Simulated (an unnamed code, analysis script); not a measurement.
# FePt (Tetraferroplatinum): magnetic anisotropy by several levels, part 2 of 2

Aim: the energy of FePt (Tetraferroplatinum) against the direction of its moments, and how it hangs on mesh and method.

unnamed code; PBE, PAW set soft_2.

So far, largest orbital moment of the d or f shell (μB): step 4 (moments along [001], mesh 10×10×7) 0.0717; step 5 (direction [100]) 0.0742; step 6 (direction [110]) 0.0737.

### 7. Moments along [001], mesh 14×14×10

Level of this step: unnamed-code DFT on spinors with self-consistent spin-orbit coupling, moments typed along an axis; PBE, PAW default (unnamed code).

The anisotropy is a small difference of large sums over k, so the mesh is changed to 14×14×10.

The input, input.yaml:

```yaml
crystal:
  lattice:
    - [2.7235, 0.0, 0.0]
    - [0.0, 2.7235, 0.0]
    - [0.0, 0.0, 3.72]
  atoms:
    - { symbol: Fe, position: [0.0, 0.0, 0.0], spin: 2.96, spin_axis: [0.0, 0.0, 1.0] }
    - { symbol: Pt, position: [0.5, 0.5, 0.5] }
kpoints:
  mp_grid: { grid: [14, 14, 10] }
hamiltonian:
  xc: pbe
scf:
  occupations: { method: fermi_dirac, width: 0.05 }
  max_iter: 120
  convergence: { dr2_threshold: 1.0e-08 }
basis:
  ecutwfc: 420.0
magnetization:
  noncollinear: true
  spin_orbit: true
output:
  hubbard: { sites: [{ species: Fe, l: d }, { species: Pt, l: d }] }
checkpoint:
  read: start
  write: ck
  compress: false
  write_wavefunctions: false
  write_every: 100000
```

Launch:

```bash
dft run input.yaml --threads 1 --pin off --max-ram 2560MiB --backend cpu --events-out ev --progress --plain --runs-dir out
```

Numbers of over 12 decimals in the logs are rounded to 6 here.

What it wrote:

```text
[...]
Crystal: 2 atoms, lattice volume = 27.593 Å³
Basis set: ecut = 420 eV, 545 PW (Γ)
Bands: 42, of which v1, the nominal top of the filled ones, is band 34 counted from 1 (33 counted from 0)
Symmetry: 8 space group operations + 8 with time reversal
[...]
k-points: 216 of 1960 (time reversal used)
[...]
--- Occupation matrices: 2 shells (Löwdin-built; ε = 2.00e-2, provisional) ---
  Fe0 d_3D: site group D4h (4/mmm)
  Fe0 d_3D spinor Tr n = 6.7195  λ = 0.273 0.287 0.391 0.413 0.521 0.952 0.954 0.969 0.974 0.986  [2× z2 0.50 (Eg 1.00) E1/2g(0.50) | xz 0.50 (T2g 1.00) E3/2g(1.00) | xz 0.50 (T2g 1.00) E1/2g(1.00) | x2-y2 1.00 (T2g 1.00) E3/2g(1.00) | 5× xz 0.20 (T2g 0.60) E3/2g(0.60)]
  Pt1 d_5D: site group D4h (4/mmm)
[...]
[key lines of the parts left out:]
SCF converged after 9 iterations
Magnetization: |M| = 3.2504 μB,  M = (-0.0000, +0.0000, +3.2504) μB
Free energy (F): -17038.766899 eV
Fermi energy:    20.609022 eV
```

Elapsed: 69 s, on 1 thread of Arm Neoverse V2, shared host; peak memory 0.71 GiB.

It ends ferromagnetic, with 2.94 μB on the largest site. The orbital moment of Fe no. 1 has a size of 0.071 μB.

### 8. Moments along [001], mesh 19×19×14

The anisotropy is a small difference of large sums over k, so the mesh is changed to 19×19×14.

Changes to input.yaml since step 7:

```diff
@@ -9,3 +9,3 @@
 kpoints:
-  mp_grid: { grid: [14, 14, 10] }
+  mp_grid: { grid: [19, 19, 14] }
 hamiltonian:
```

What it wrote:

```text
[...]
Crystal: 2 atoms, lattice volume = 27.593 Å³
Basis set: ecut = 420 eV, 545 PW (Γ)
Bands: 42, of which v1, the nominal top of the filled ones, is band 34 counted from 1 (33 counted from 0)
Symmetry: 8 space group operations + 8 with time reversal
[...]
k-points: 440 of 5054 (time reversal used)
[...]
k-point 2: bands = [... 30 lower, 19.7266, 19.8755, 20.0750, 20.3749, 21.0586, 21.5252, 21.9834, 22.0572, ... 4 higher]
  k-point 439: bands = [... 30 lower, 19.3795, 19.5806, 21.0554, 21.4199, 21.4743, 22.3574, 26.3096, 26.9715, ... 4 higher]
--- Occupation matrices: 2 shells (Löwdin-built; ε = 2.00e-2, provisional) ---
  Fe0 d_3D: site group D4h (4/mmm)
[...]
Pt1 d_5D: site group D4h (4/mmm)
[...]
[key lines of the parts left out:]
SCF converged after 9 iterations
Magnetization: |M| = 3.2547 μB,  M = (+0.0000, +0.0000, +3.2547) μB
Free energy (F): -17038.767350 eV
Fermi energy:    20.612100 eV
```

Elapsed: 2.2 min, on 1 thread; peak memory 1.1 GiB.

It ends ferromagnetic, with 2.94 μB on the largest site. The orbital moment of Fe no. 1 has a size of 0.071 μB.

The spin–orbit runs not shown (7) differ from those above in the direction alone.

### 9. Analysis

Moments typed 45 degrees from [001] turned away from that direction in at least one run, so that direction is left out.

Directions (Cartesian, up to a sign that does not matter): [001] = (0, 0, 1); [100] = (1, 0, 0); [110] = (0.707, 0.707, 0).

Energies by direction:

```
         method  basis      mesh  smearing (eV)  E [001] (meV/cell)  E [100] (meV/cell)  E [110] (meV/cell)  cost of the runs that converged (core minutes)
self-consistent    PAW   10x10x7           0.05                   0               2.489               2.482                                           3.955
self-consistent    PAW  14x14x10           0.05                   0               2.718               2.724                                           10.41
self-consistent    PAW  19x19x14           0.05                   0               2.609               2.661                                           21.49
```

Atoms are numbered from 1 in the order of the input (the log counts from 0); those that repeat these sizes, with either sign, are left out. Spin and orbital moments of the d and f shells:

```
         method  basis      mesh  direction      atom  shell spin along it (μB)  orbital moment along it (μB)
self-consistent    PAW   10x10x7      [001]  Fe no. 1                     2.944                        0.0717
self-consistent    PAW   10x10x7      [001]  Pt no. 2                    0.4468                        0.0622
self-consistent    PAW   10x10x7      [100]  Fe no. 1                     2.947                        0.0742
self-consistent    PAW   10x10x7      [100]  Pt no. 2                     0.448                        0.0736
self-consistent    PAW   10x10x7      [110]  Fe no. 1                     2.947                        0.0737
self-consistent    PAW   10x10x7      [110]  Pt no. 2                    0.4479                        0.0735
self-consistent    PAW  14x14x10      [001]  Fe no. 1                      2.95                        0.0708
self-consistent    PAW  14x14x10      [001]  Pt no. 2                    0.4386                        0.0597
self-consistent    PAW  14x14x10      [100]  Fe no. 1                     2.953                        0.0709
self-consistent    PAW  14x14x10      [100]  Pt no. 2                    0.4408                         0.074
self-consistent    PAW  14x14x10      [110]  Fe no. 1                     2.953                        0.0712
self-consistent    PAW  14x14x10      [110]  Pt no. 2                    0.4409                        0.0739
self-consistent    PAW  19x19x14      [001]  Fe no. 1                      2.95                        0.0709
self-consistent    PAW  19x19x14      [001]  Pt no. 2                    0.4428                        0.0612
self-consistent    PAW  19x19x14      [100]  Fe no. 1                     2.954                        0.0719
self-consistent    PAW  19x19x14      [100]  Pt no. 2                    0.4451                        0.0744
self-consistent    PAW  19x19x14      [110]  Fe no. 1                     2.954                        0.0717
self-consistent    PAW  19x19x14      [110]  Pt no. 2                    0.4451                        0.0745
```

### 10. Results

```json
{
  "easy direction among those tried, spin–orbit part": "[001]",
  "hardest less easiest direction, mesh 19x19x14": "2.66 meV a cell of 2 atoms",
  "orbital moment of Fe no. 1 along its axis, moments [001]": "0.0709 μB"
}
```

The easy direction among those tried is [001], by 2.66 meV a cell against the hardest one tried, on the mesh 19x19x14. The meshes agree on the spin–orbit part's easy direction. E([100]) − E([001]) runs from 2.49 to 2.72 meV over the levels, while their cost spans 4.0 to 21 core minutes. On Fe no. 1 the orbital moment's part along the typed axis, for moments [001], is parallel to the spin, 2.4 % of it; semilocal functionals tend to give orbital moments of 3d atoms too small. Magnetic dipole terms are not in these energies. Point dipoles of the size of the site spins, for a spherical sample, add -0.037 meV for «[100]» and -0.037 meV for «[110]» against «[001]», which leaves the lowest direction as it is. All of this holds for the ferromagnetic order, the only one run; whether the real compound orders so is not tested. Energies are free energies at a smearing of 0.05 eV, and with partly filled levels differences shift, at times strongly, as the smearing goes to zero.

[Logs and program files are shortened in this print: banners, set-up blocks, solver, clock and traceback lines can be left out without a mark of their own.]

[Logs are printed without paths, hosts, clocks, repeated set-up lines and the standing remarks that a program may print on its own settings, such as how far it seeks lower states.]

[Hosts, paths, dates, database ids (printed as entryN), source tags and the programs' standing remarks are cut or masked in the printed files.]
